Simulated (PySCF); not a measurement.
Gas-phase reaction: 4 (CH₃)₂SiH₂ ⇌ 2 Si₂H₆ + CH₃C(CH₃)₂CH₃ + C₃H₈

Computed with PySCF and rigid-rotor harmonic-oscillator thermochemistry at 1 bar. † marks an energy on the PBE0/def2-TZVP geometry and frequencies; other levels use their own. MP2 and CCSD(T) freeze the core. 6-31G* has spherical d functions here. All species are closed-shell singlets. B3LYP is the form with VWN-RPA correlation. MP2 isn't extrapolated to the basis-set limit; its ΔH°(298 K) is 166.3 kJ in def2-SVP and 236.9 kJ in def2-TZVPP. CCSD(T) isn't extrapolated to the basis-set limit. The harmonic model lacks anharmonicity and excited electronic states, which grow with temperature; levels with a mode under 35 cm⁻¹ are left out. Internal rotation in (CH₃)₂SiH₂, Si₂H₆, CH₃C(CH₃)₂CH₃, C₃H₈ is treated as a harmonic vibration of one conformer, which makes the entropy rough.

```
level               ΔE electronic, kJ  ΔH°(298 K), kJ  ΔS°(298 K), J/K  ΔG°(1400 K), kJ
------------------  -----------------  --------------  ---------------  ---------------
B3LYP/6-31G*                      181             176              -70              286
CCSD(T)/def2-SVP†                 143             140              -67              247
HF/def2-TZVP†                     226             223              -67              330
MP2/def2-SVP†                     170             166              -67              273
PBE/def2-SVP                      173             168              -68              277
PBE/def2-TZVP†                    217             214              -67              321
r2SCAN/def2-TZVP†                 240             236              -67              343
LDA/def2-TZVP†                    196             193              -67              300
ωB97M-V/def2-TZVP†                245             242              -67              349
```
ΔH° is lowest at CCSD(T)/def2-SVP† and highest at ωB97M-V/def2-TZVP†. No reference value is set beside these.
